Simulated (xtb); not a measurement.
Species: H$_{5}$BSi$_{2}$, SMILES `[SiH2]=B[SiH3]` (charge 0, multiplicity 1).

Question: Give a relaxed geometry from GFN2-xTB (xtb).

Answer: the end point of this relaxation (outside a Z-matrix the atoms follow the SMILES, hydrogens last).
Cartesian coordinates (Å) in one orientation:
```xyz
8

Si     2.106    -0.030    -0.048
B      0.283    -0.064    -0.017
Si    -1.638    -0.016     0.034
H      2.978     1.143     0.076
H      3.003    -1.182    -0.204
H     -2.066     1.395     0.165
H     -2.310    -0.721     1.150
H     -2.358    -0.526    -1.156
```
